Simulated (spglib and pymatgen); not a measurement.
Simulated powder pattern, Co Kα, λ = 1.79026 Å (kinematic, ideal powder, no thermal factors, no anomalous dispersion; the 14 strongest lines at most, above 1 %, up to 2θ = 90°):

```
2θ (°)  I/Imax (%)
------  ----------
28.03           43
32.07           59
32.11          100
32.60           32
33.00           39
33.14           27
33.81           26
34.21           29
34.40           38
34.85           35
35.59           31
35.89           51
36.00           33
56.42           48
```

Task: Pick the candidate that matches the pattern.
A. RbBi3Se5, Pnma (No. 62), a = 22.1801 Å, b = 4.1664 Å, c = 12.4648 Å, α = β = γ = 90.00°
B. Rb2Si2Se5, C2/c (No. 15), a = 16.0557 Å, b = 16.0848 Å, c = 9.4316 Å, α = γ = 90.00°, β = 105.16°
C. Rb2Si2O5, C2/c (No. 15), a = 10.2996 Å, b = 8.3168 Å, c = 14.7433 Å, α = γ = 90.00°, β = 90.32°
D. Rb3SbSe4, Pnma (No. 62), a = 9.9677 Å, b = 11.5717 Å, c = 10.3531 Å, α = β = γ = 90.00°

Result: B, Rb2Si2Se5, C2/c (No. 15), a = 16.0557 Å, b = 16.0848 Å, c = 9.4316 Å, α = γ = 90.00°, β = 105.16°

Other candidates: Rb3SbSe4, DFT-relaxed, Materials Project mp-17638; Rb2Si2O5, DFT-relaxed, Materials Project mp-28971; RbBi3Se5, DFT-relaxed, Materials Project mp-1209327.

Coordinates from mp-1209497 of the Materials Project (computed, not measured). Worked out with spglib and pymatgen to 0.01 Å.
